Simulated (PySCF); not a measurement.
Br₄Ge, charge -1, doublet, geometry from GFN2-xTB (a state made from the parent by changing its charge; the spin is typed, not shown lowest); DF-R2SCAN/aug-pcseg-1 in PySCF.

Input for PySCF:
```python
from pyscf import gto, scf, dft

mol = gto.M(
    atom='''
Br    2.119597   -1.334254    1.190264
Ge    0.242614    0.095670   -0.057069
Br   -1.086871   -1.653278   -1.237268
Br   -1.304504    0.710286    1.799781
Br    0.049960    2.189776   -1.700599
''',
    basis='aug-pcseg-1',
    charge=-1,
    spin=1,
    verbose=3,
)

mf = dft.UKS(mol)
mf.xc = 'r2scan'
mf = mf.density_fit(auxbasis='def2-universal-jkfit')
mf.kernel()
mf.analyze()
```

What the program printed (banner, timings and long lists left out):

```
converged SCF energy = -12372.4011336896  <S^2> = 0.75448424  2S+1 = 2.0044792
**** MO energy ****
                             alpha | beta                alpha | beta
MO #1   energy= -481.981444065218  | -481.98102968886   occ= 1 | 1
MO #2   energy= -481.981432710411  | -481.981018382782  occ= 1 | 1
MO #3   energy= -481.970643163782  | -481.969605859679  occ= 1 | 1
MO #4   energy= -481.970637509435  | -481.969600054306  occ= 1 | 1
MO #5   energy= -397.992403519816  | -397.991585143469  occ= 1 | 1
MO #6   energy= -62.0960705481787  | -62.0959866821621  occ= 1 | 1
MO #7   energy= -62.0960633105263  | -62.0959794600142  occ= 1 | 1
MO #8   energy= -62.0846882170014  | -62.0844762481198  occ= 1 | 1
MO #9   energy= -62.0846827343703  | -62.0844707359947  occ= 1 | 1
MO #10  energy= -55.914421731565   | -55.9137142775773  occ= 1 | 1
MO #11  energy= -55.9144144227378  | -55.9137069830493  occ= 1 | 1
MO #12  energy= -55.9120116122506  | -55.911883131387   occ= 1 | 1
MO #13  energy= -55.9120036066755  | -55.9118752532989  occ= 1 | 1
MO #14  energy= -55.9119440894485  | -55.9118351822663  occ= 1 | 1
MO #15  energy= -55.9119370511132  | -55.9118281782841  occ= 1 | 1
MO #16  energy= -55.9034634959743  | -55.9017250843981  occ= 1 | 1
MO #17  energy= -55.9034573292953  | -55.9017188998413  occ= 1 | 1
MO #18  energy= -55.9007471596404  | -55.9004224117546  occ= 1 | 1
MO #19  energy= -55.9007416287574  | -55.9004167797933  occ= 1 | 1
MO #20  energy= -55.9006812239595  | -55.9003772222098  occ= 1 | 1
MO #21  energy= -55.9006738881939  | -55.9003698104509  occ= 1 | 1
MO #22  energy= -49.4682780168146  | -49.4678759453102  occ= 1 | 1
MO #23  energy= -43.9857143600801  | -43.9851108791941  occ= 1 | 1
MO #24  energy= -43.9856778871326  | -43.9850894945481  occ= 1 | 1
MO #25  energy= -43.9856521365357  | -43.9849791107371  occ= 1 | 1
MO #26  energy= -8.4738546853597   | -8.47347744151803  occ= 1 | 1
MO #27  energy= -8.47384911146194  | -8.47347199531571  occ= 1 | 1
MO #28  energy= -8.46208660691673  | -8.46114102937354  occ= 1 | 1
MO #29  energy= -8.46208135161504  | -8.46113563688253  occ= 1 | 1
MO #30  energy= -6.30449292086659  | -6.30359146657568  occ= 1 | 1
MO #31  energy= -6.30448052952778  | -6.30357946166816  occ= 1 | 1
MO #32  energy= -6.29547137806639  | -6.29520042718912  occ= 1 | 1
MO #33  energy= -6.29547066793778  | -6.29519965244509  occ= 1 | 1
MO #34  energy= -6.29520556186558  | -6.29495403448623  occ= 1 | 1
MO #35  energy= -6.29519981201997  | -6.29494835351447  occ= 1 | 1
MO #36  energy= -6.29264711823912  | -6.29042421680229  occ= 1 | 1
MO #37  energy= -6.29264276178288  | -6.29042007096476  occ= 1 | 1
MO #38  energy= -6.28384453907189  | -6.28315918237497  occ= 1 | 1
MO #39  energy= -6.28384009864162  | -6.28315417651245  occ= 1 | 1
MO #40  energy= -6.28359998380593  | -6.28293675886896  occ= 1 | 1
MO #41  energy= -6.28359304347449  | -6.28292964354085  occ= 1 | 1
MO #42  energy= -6.08219011069451  | -6.08080100508062  occ= 1 | 1
MO #43  energy= -4.25478075670318  | -4.25311617860848  occ= 1 | 1
MO #44  energy= -4.25450887295928  | -4.25303533070191  occ= 1 | 1
MO #45  energy= -4.25434444959896  | -4.25259146090222  occ= 1 | 1
MO #46  energy= -2.40534654196426  | -2.40428990344389  occ= 1 | 1
MO #47  energy= -2.40530681334597  | -2.40425183024951  occ= 1 | 1
MO #48  energy= -2.40304494976201  | -2.40217875965487  occ= 1 | 1
MO #49  energy= -2.40301706201407  | -2.40215227605679  occ= 1 | 1
MO #50  energy= -2.40280581635716  | -2.40195908750394  occ= 1 | 1
MO #51  energy= -2.40280156973835  | -2.40195507955295  occ= 1 | 1
MO #52  energy= -2.39612831714286  | -2.39589596383327  occ= 1 | 1
MO #53  energy= -2.39612373833948  | -2.39589152733672  occ= 1 | 1
MO #54  energy= -2.3961185114252   | -2.39588607901193  occ= 1 | 1
MO #55  energy= -2.39610582383368  | -2.39587395404666  occ= 1 | 1
MO #56  energy= -2.39359669135938  | -2.39097802298075  occ= 1 | 1
MO #57  energy= -2.39358841688071  | -2.39097288231878  occ= 1 | 1
MO #58  energy= -2.39137106142568  | -2.38922997172691  occ= 1 | 1
MO #59  energy= -2.39136491132287  | -2.38922767330946  occ= 1 | 1
MO #60  energy= -2.39119535852743  | -2.38908110519071  occ= 1 | 1
MO #61  energy= -2.39118421088789  | -2.38906925568968  occ= 1 | 1
MO #62  energy= -2.38459362227309  | -2.38397531589657  occ= 1 | 1
MO #63  energy= -2.38458624476077  | -2.38396824089639  occ= 1 | 1
MO #64  energy= -2.38458291410387  | -2.3839645488088   occ= 1 | 1
MO #65  energy= -2.38457767234016  | -2.38395927650097  occ= 1 | 1
MO #66  energy= -1.06801791666718  | -1.06473401180245  occ= 1 | 1
MO #67  energy= -1.06745377969093  | -1.06472065947731  occ= 1 | 1
MO #68  energy= -1.06689870783865  | -1.06393795270288  occ= 1 | 1
MO #69  energy= -1.06673555275404  | -1.06367401050572  occ= 1 | 1
MO #70  energy= -1.06671062882214  | -1.06349993827889  occ= 1 | 1
MO #71  energy= -0.599229422733057 | -0.594437491182636 occ= 1 | 1
MO #72  energy= -0.583370902381295 | -0.578791908810578 occ= 1 | 1
MO #73  energy= -0.572718239821328 | -0.562141547431935 occ= 1 | 1
MO #74  energy= -0.572581412951836 | -0.561815797042922 occ= 1 | 1
MO #75  energy= -0.35654595911561  | -0.345154736197328 occ= 1 | 1
MO #76  energy= -0.210432454232379 | -0.203639103353831 occ= 1 | 1
MO #77  energy= -0.203885718170004 | -0.195641279186188 occ= 1 | 1
MO #78  energy= -0.199795617420322 | -0.188838462903784 occ= 1 | 1
MO #79  energy= -0.150821442953126 | -0.146830749623732 occ= 1 | 1
MO #80  energy= -0.147206128233652 | -0.144785991116263 occ= 1 | 1
MO #81  energy= -0.147195017309086 | -0.141334419835548 occ= 1 | 1
MO #82  energy= -0.137282478130148 | -0.134550235951706 occ= 1 | 1
MO #83  energy= -0.135207926708189 | -0.130583662448569 occ= 1 | 1
MO #84  energy= -0.128863177067457 | -0.125133421722098 occ= 1 | 1
MO #85  energy= -0.127741619827738 | -0.123944594561919 occ= 1 | 1
MO #86  energy= -0.126433473615585 | -0.122750135315192 occ= 1 | 1
MO #87  energy= -0.078554679052943 | -0.0508082075076801 occ= 1 | 0
MO #88  energy= 0.0580884805707846 | 0.0715791890126602 occ= 0 | 0
MO #89  energy= 0.0636135568198439 | 0.0802356083348887 occ= 0 | 0
MO #90  energy= 0.078436875207849  | 0.0886537920072026 occ= 0 | 0
MO #91  energy= 0.118999400802773  | 0.120762610039435  occ= 0 | 0
MO #92  energy= 0.13306921332428   | 0.135263181619709  occ= 0 | 0
MO #93  energy= 0.13351748017563   | 0.135389718340744  occ= 0 | 0
MO #94  energy= 0.134704830977396  | 0.136862721113332  occ= 0 | 0
MO #95  energy= 0.175738584696939  | 0.177171388347701  occ= 0 | 0

To work with the spin densities directly, `use mulliken_meta_spin()` only printing them here.

 ** Mulliken spin pop alpha/beta on meta-lowdin orthogonal AOs **
 ** Mulliken Spin Density (per atom)  **
spin density of  0 Br =      0.25487
spin density of  1 Ge =      0.29882
spin density of  2 Br =      0.09571
spin density of  3 Br =      0.09570
spin density of  4 Br =      0.25489
 ** Mulliken pop alpha/beta on meta-lowdin orthogonal AOs **
 ** Mulliken atomic charges   ( Nelec_alpha | Nelec_beta ) **
charge of  0Br =     -0.42607  (    17.84047     17.58560 )
charge of  1Ge =      0.56297  (    15.86793     15.56910 )
charge of  2Br =     -0.35542  (    17.72557     17.62985 )
charge of  3Br =     -0.35542  (    17.72556     17.62986 )
charge of  4Br =     -0.42606  (    17.84048     17.58558 )

WARN: System has nonzero charge -1; the dipole moment is origin-dependent.
Location of origin: [0. 0. 0.]

Dipole moment(X, Y, Z, Debye): -0.40101, -0.15851,  0.09424
```
